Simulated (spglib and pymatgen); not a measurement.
The cell below is in an arbitrary setting: basis, origin, orientation and order of atoms are not standard.

```xyz
20
Lattice="0.0000 0.0000 -10.3374 -5.1687 0.0000 -5.1687 10.3374 5.1687 5.1687" Properties=species:S:1:pos:R:3 pbc="T T T"
O      6.4714     4.9948    -8.6825
O      3.3147     1.8381    -8.6825
O      3.8871     4.4224    -9.2549
O      1.3027     1.8381   -10.6945
O      1.3027     1.8381    -6.6705
O      3.8871     2.4105    -0.9294
O      5.8990     4.4224    -0.9294
O      3.8871     4.4224    -2.9414
O     -0.7092     1.8381    -8.6825
O     -1.2816     1.2657   -11.2668
O      7.0438     4.4224    -6.0981
O      6.4714     3.8501    -3.5138
Os    -2.5738     0.5459   -12.5590
Os     0.0105     0.5459    -9.9747
Os     5.1793     3.1303    -2.2216
Os     2.5949     3.1303    -9.9747
Pb     2.5949     3.1303    -4.8060
Pb     5.1793     3.1303    -7.3903
Pb     0.0105     0.5459    -4.8060
Pb    -2.5738     0.5459    -7.3903
```

Q: Find the space group, the conventional cell and the occupied Wyckoff positions.

A: Cubic, point group m-3m, Pearson symbol cF80; the primitive cell holds 20 atoms. Sites, in one of the equivalent choices of origin:

Space group Fd-3m, origin choice 1 (No. 227); a = b = c = 10.337 Å, α = β = γ = 90.00°

```csv
atom,site,symmetry,x,y,z
Os,16c,.-3m,0.1250,0.1250,0.1250
Pb,16d,.-3m,0.6250,0.6250,0.6250
O,48f,2.mm,0.0000,0.0000,0.1946
```

The structure is the DFT-relaxed one (GGA, GGA+U or r2SCAN) of Materials Project entry mp-680932. By spglib and pymatgen, symprec 0.01 Å.
